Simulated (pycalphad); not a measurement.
CALPHAD calculation (pycalphad, COST 507 light-alloy database (1999)), 1 atm. The database dates from 1999; later assessments differ in places, in temperatures and in the compounds included. Diffusion is slow at the low end, where real alloys seldom reach equilibrium.

## Al-3.4Zr (at.%): equilibrium cooling sequence

| T (K) | phases above | phases below |
|---|---|---|
| 1545.6 | liquid | AL3ZR + liquid |
| 933.8 | AL3ZR + liquid | AL3ZR + fcc |

Changes were sought between steps of 50 K, so a narrower field can be missed.

Database names, with the compositions (at.%) that they take in these runs: AL3ZR: Al 75 Zr 25.
